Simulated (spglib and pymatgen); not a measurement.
Consider the following.

```xyz
40
Lattice="12.9103 -3.9774 0.0000 12.9103 3.9774 0.0000 -2.0800 0.0000 12.6517" Properties=species:S:1:pos:R:3 pbc="T T T"
Rb    12.3021    -2.0388    11.8509
Rb    11.4386     2.0388     0.8009
Rb    10.3986    -2.0388     7.1267
Rb    13.3421     2.0388     5.5250
Rb    15.5445    -1.4549     8.1641
Rb     8.1962     1.4549     4.4876
Rb     7.1562    -1.4549    10.8134
Rb    16.5845     1.4549     1.8383
Rb     7.2714     2.5137     8.8246
Rb    16.4692    -2.5137     3.8271
Rb    15.4292     2.5137    10.1530
Rb     8.3114    -2.5137     2.4987
Tb    11.3503     2.3467     9.4888
Tb    12.3903    -2.3467     3.1629
Tb     6.4552     1.9887     0.0000
Tb     5.4152    -1.9887     6.3259
Cl    15.4049    -0.3794    11.6674
Cl     8.3357     0.3794     0.9843
Cl     7.2958    -0.3794     7.3102
Cl    16.4449     0.3794     5.3416
Cl     9.6162     0.5688    10.3934
Cl    14.1244    -0.5688     2.2583
Cl    13.0844     0.5688     8.5842
Cl    10.6562    -0.5688     4.0675
Cl    19.2562    -0.2856    12.2241
Cl     4.4845     0.2856     0.4276
Cl     3.4445    -0.2856     6.7535
Cl    20.2962     0.2856     5.8982
Cl    23.6202    -0.3596     3.7411
Cl     0.1205     0.3596     8.9106
Cl     1.1605    -0.3596     2.5847
Cl    22.5802     0.3596    10.0670
Cl    10.2830     2.2767     7.0913
Cl    13.4576    -2.2767     5.5604
Cl    12.4176     2.2767    11.8863
Cl    11.3230    -2.2767     0.7654
Cl     4.7779     0.9021    10.2491
Cl    18.9627    -0.9021     2.4026
Cl    17.9228     0.9021     8.7284
Cl     5.8179    -0.9021     3.9233
```

Task: Find the space group, the conventional cell and the occupied Wyckoff positions.

Result: Monoclinic, point group 2/m, Pearson symbol mS80; the primitive cell holds 40 atoms. Sites, in one of the equivalent choices of origin:

Space group C2/c (No. 15); a = 25.8206 Å, b = 7.9548 Å, c = 12.8215 Å, α = 90.00°, β = 99.34°, γ = 90.00°

| atom | site | symmetry | x | y | z |
|---|---|---|---|---|---|
| Rb | 8f | 1 | 0.4481 | 0.2563 | 0.0633 |
| Rb | 8f | 1 | 0.3460 | 0.1829 | 0.3547 |
| Rb | 8f | 1 | 0.1622 | 0.1840 | 0.3025 |
| Tb | 4e | 2 | 0.0000 | 0.2050 | 0.2500 |
| Tb | 4c | -1 | 0.2500 | 0.2500 | 0.0000 |
| Cl | 8f | 1 | 0.3291 | 0.0477 | 0.0778 |
| Cl | 8f | 1 | 0.0614 | 0.4285 | 0.1785 |
| Cl | 8f | 1 | 0.1764 | 0.0359 | 0.0338 |
| Cl | 8f | 1 | 0.0614 | 0.0452 | 0.7043 |
| Cl | 8f | 1 | 0.0566 | 0.2138 | 0.4395 |
| Cl | 8f | 1 | 0.2497 | 0.3866 | 0.1899 |

Structure: Materials Project mp-1209455, relaxed with DFT. Analysis: spglib and pymatgen, 0.01 Å.
